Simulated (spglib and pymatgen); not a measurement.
Simulated powder pattern, Fe Kα, λ = 1.93735 Å (kinematic, ideal powder, no thermal factors, no anomalous dispersion; the 14 strongest lines at most, above 1 %, up to 2θ = 90°):

```tsv
2θ (°)	I/Imax (%)
21.18	31
36.88	29
37.61	91
37.90	100
38.14	41
50.28	22
54.10	51
54.82	11
64.74	17
66.93	10
67.12	13
67.92	13
68.39	34
77.36	25
```

Which structure gives this pattern?
A. Ce2SO2, P-3m1 (No. 164), a = b = 3.9793 Å, c = 6.8746 Å, α = β = 90.00°, γ = 120.00°
B. Sr4As2O, I4/mmm (No. 139), a = b = 4.8578 Å, c = 16.3489 Å, α = β = γ = 90.00°
C. Sr2CeO4, Pbam (No. 55), a = 6.1241 Å, b = 10.3448 Å, c = 3.6184 Å, α = β = γ = 90.00°
D. Sr(CeSe2)2, I-42d (No. 122), a = b = 9.0710 Å, c = 9.0648 Å, α = β = γ = 90.00°

C, Sr2CeO4, Pbam (No. 55), a = 6.1241 Å, b = 10.3448 Å, c = 3.6184 Å, α = β = γ = 90.00°

Other candidates: Sr(CeSe2)2, DFT-relaxed, Materials Project mp-36819; Sr4As2O, DFT-relaxed, Materials Project mp-8299; Ce2SO2, DFT-relaxed, Materials Project mp-3972.

Structure: Materials Project mp-15743, relaxed with DFT. Analysis: spglib and pymatgen, 0.01 Å.
